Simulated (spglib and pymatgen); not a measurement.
TbNiGe structure problem

TbNiGe: orthorhombic, a = 6.9437 Å, b = 4.2178 Å, c = 7.2386 Å, α = 90.00°, β = 90.00°, γ = 90.00°.

Give the spacings of the planes (2 -2 1) and (121) and the angle between them.

d(2 -2 1) = 1.749 Å, d(121) = 1.944 Å, angle between normals 124.0°; both lie in the zone [-4 -1 6].

Give the spacings of the planes (131) and (311) and the angle between them.

d(131) = 1.354 Å, d(311) = 1.954 Å, angle between normals 48.6°; both lie in the zone [1 1 -4].

Give the spacings of the planes (3 -2 -1) and (-1 -1 2) and the angle between them.

d(3 -2 -1) = 1.524 Å, d(-1 -1 2) = 2.554 Å, angle between normals 87.3°; both lie in the zone [-1 -1 -1].

Coordinates from mp-21424 of the Materials Project (computed, not measured). (spglib and pymatgen; tolerance 0.01 Å.)
